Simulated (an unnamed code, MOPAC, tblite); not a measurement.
Breaking a bond: GeC, lowest triplet found (which spin is the ground state isn't settled by this scan).

GFN2-xTB, 300 K electronic temperature (tblite); CASSCF(8,8)/cc-pVDZ (unnamed code); PM6, unrestricted, heats of formation (MOPAC); UCCSDT(Q) = CCSDT(Q) on UHF/cc-pVDZ, cores with 3d frozen in the unnamed code; FCI = full CI/cc-pVDZ, cores with 3d frozen in the unnamed code.

Energies are in kJ/mol, each relative to the lowest point of its own curve between 1.54 and 2.21 Å, where full CI is lowest.

| R / Å | GFN2-xTB | CASSCF(8,8) | PM6 | UCCSDT(Q) | FCI |
|---|---|---|---|---|---|
| 1.40 | 633.2 | 476.5 | 148.5 | 479.0 | 479.3 |
| 1.54 | 171.8 | 169.3 | ? | 171.8 | 171.9 |
| 1.63 | 53.7 | 69.9 | 1.7 | 72.2 | 72.1 |
| 1.69 | ? | 31.7 | 0.0 | 33.5 | 33.3 |
| 1.80 | 0.0 | 1.3 | ? | ? | 1.8 |
| 1.86 | 6.6 | 0.0 | 34.2 | 0.0 | 0.0 |
| 1.90 | 12.2 | ? | 47.7 | 2.7 | 2.7 |
| 1.99 | 26.0 | 19.6 | ? | 17.5 | 17.5 |
| 2.04 | 36.3 | 32.3 | 103.4 | 29.4 | 29.4 |
| 2.13 | 60.2 | 59.4 | 143.0 | 54.8 | 54.9 |
| 2.21 | 85.7 | 85.9 | — | 79.7 | 79.9 |
| 2.34 | 132.2 | 130.1 | — | 121.6 | 121.8 |

Problem. What belongs in the gaps?

Solution. 
- 1.54, PM6: 26.5
- 1.69, GFN2-xTB: 16.9
- 1.80, PM6: 17.2
- 1.80, UCCSDT(Q): 2.1
- 1.90, CASSCF(8,8): 3.3
- 1.99, PM6: 82.3

Dashes: no converged value, or the column stops at the first point that the program doubted or that broke a chosen test of continuity, which isn't proof of a fault.

The scan ran from 1.40 to 6.64 Å; beyond the distances shown full CI changes its symmetry label. The unrestricted determinant behind UCCSDT(Q) is spin-contaminated at 1.54 to 2.34 Å (<S²> up to 2.9, against 2.00 for a pure triplet).
